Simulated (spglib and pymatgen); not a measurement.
```cif
data_Co24Fe10Ho4
_chemical_formula_sum 'Ho4 Fe10 Co24'
_space_group_name_H-M_alt 'P63/mmc'
_space_group_IT_number 194
_space_group_name_Hall '-P 6c 2c'
_cell_length_a 8.35364
_cell_length_b 8.35364
_cell_length_c 8.11941
_cell_angle_alpha 90.000
_cell_angle_beta 90.000
_cell_angle_gamma 120.000
loop_
_atom_site_label
_atom_site_type_symbol
_atom_site_symmetry_multiplicity
_atom_site_Wyckoff_symbol
_atom_site_fract_x
_atom_site_fract_y
_atom_site_fract_z
_atom_site_occupancy
Ho1 Ho 2 b 0.00000 0.00000 0.25000 1
Ho2 Ho 2 d 0.66667 0.33333 0.25000 1
Fe1 Fe 4 f 0.33333 0.66667 0.10626 1
Fe2 Fe 6 g 0.50000 0.50000 0.50000 1
Co1 Co 12 j 0.04574 0.37249 0.25000 1
Co2 Co 12 k 0.32796 0.16398 0.01754 1
```

Question: Which lines does a powder of this crystal give with neutron radiation (λ = 1.5401 Å)?

Answer: Simulated powder pattern, neutron, λ = 1.5401 Å (kinematic, ideal powder, no thermal factors, coherent scattering alone; the 30 strongest lines at most, above 1 %, up to 2θ = 90°):

```csv
2θ (°),d (Å),I/Imax (%),hkl
12.22,7.234,37,(1 0 -1 0)
21.25,4.177,14,(1 1 -2 0)
24.58,3.617,15,(2 0 -2 0)
25.13,3.540,15,(1 0 -1 2)
30.68,2.911,26,(1 1 -2 2)
33.13,2.701,12,(2 0 -2 2)
35.37,2.535,18,(1 0 -1 3)
37.24,2.411,26,(3 0 -3 0)
39.70,2.268,20,(2 1 -3 2)
41.63,2.167,36,(2 0 -2 3)
43.27,2.088,100,(2 2 -4 0)
43.61,2.073,54,(3 0 -3 2)
44.59,2.030,19,(0004)
47.20,1.924,32,(2 1 -3 3)
48.99,1.857,43,(2 2 -4 2)
49.90,1.826,14,(1 1 -2 4)
51.57,1.770,35,(2 0 -2 4)
57.08,1.612,12,(3 1 -4 3)
63.12,1.471,21,(4 1 -5 2)
63.88,1.456,25,(2 2 -4 4)
65.95,1.415,27,(3 2 -5 3)
69.54,1.350,16,(4 0 -4 4)
71.56,1.317,18,(3 3 -6 2)
73.48,1.287,21,(1 1 -2 6)
78.25,1.220,23,(4 2 -6 3)
79.38,1.206,53,(6 0 -6 0)
81.46,1.180,43,(3 0 -3 6)
82.20,1.171,19,(5 1 -6 3)
85.54,1.134,37,(4 2 -6 4)
87.46,1.114,13,(5 2 -7 2)
```

Structure: Materials Project mp-1197249, relaxed with DFT. Worked out with spglib and pymatgen to 0.01 Å.
